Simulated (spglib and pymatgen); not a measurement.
## Nb2Co3Si: one structure

```
CELL_PARAMETERS angstrom
      4.83186     0.00000     0.00000
     -2.41593     4.18451     0.00000
      0.00000     0.00000     7.51295
ATOMIC_POSITIONS crystal
  Nb 0.66667 0.33333 0.93976
  Nb 0.33333 0.66667 0.06024
  Nb 0.33333 0.66667 0.43976
  Nb 0.66667 0.33333 0.56024
  Co 0.16959 0.83041 0.75000
  Co 0.83041 0.16959 0.25000
  Co 0.33918 0.16959 0.25000
  Co 0.66082 0.83041 0.75000
  Co 0.16959 0.33918 0.75000
  Co 0.83041 0.66082 0.25000
  Si 0.00000 0.00000 0.50000
  Si 0.00000 0.00000 0.00000
```

Question: Give the reciprocal lattice vectors (with 2π) and the volume of the Brillouin zone.

Answer: rows in 1/Å:
```
1.3004  0.7508  0.0000
0.0000  1.5015  0.0000
0.0000  0.0000  0.8363
```

Zone volume 1.633 Å⁻³.

Question: Reduce the Γ-centred 6×6×3 Monkhorst–Pack mesh by symmetry and time reversal: how many points are left?

Answer: 14 of 108.

Question: Give a standard band path and its points in this reciprocal basis.

Answer: This is not unique; one that fits is the path of Hinuma et al. (seekpath, lattice type hP2): Γ–M, M–K, K–Γ, Γ–A, A–L, L–H, H–A, L–M, H–K.

| point | k1 | k2 | k3 |
|---|---|---|---|
| Γ | 0.0000 | 0.0000 | 0.0000 |
| M | 0.5000 | 0.0000 | 0.0000 |
| K | 0.3333 | 0.3333 | 0.0000 |
| A | 0.0000 | 0.0000 | 0.5000 |
| L | 0.5000 | 0.0000 | 0.5000 |
| H | 0.3333 | 0.3333 | 0.5000 |

Coordinates from mp-10366 of the Materials Project (computed, not measured). By spglib and pymatgen, symprec 0.01 Å.
